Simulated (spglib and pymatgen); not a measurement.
**Li4H6Ru structure problem**

Li4H6Ru: trigonal, a = 8.0898 Å, b = 8.0898 Å, c = 9.8599 Å, α = 90.00°, β = 90.00°, γ = 120.00°.

Problem. Give the spacings of the planes (3 1 -1) and (1 -1 2) and the angle between them.

Solution. d(3 1 -1) = 1.906 Å, d(1 -1 2) = 4.032 Å, angle between normals 90.1°; both lie in the zone [1 -7 -4].

Problem. Compute d for (2 -1 0) and (-2 3 3) and their interplanar angle.

Solution. d(2 -1 0) = 4.045 Å, d(-2 3 3) = 2.062 Å, angle between normals 120.6°; both lie in the zone [-3 -6 4].

Problem. Give the spacings of the planes (3 2 -2) and (3 -2 2) and the angle between them.

Solution. d(3 2 -2) = 1.528 Å, d(3 -2 2) = 2.333 Å, angle between normals 77.5°; both lie in the zone [0 -1 -1].

Structure: Materials Project mp-642847, relaxed with DFT. Worked out with spglib and pymatgen to 0.01 Å.
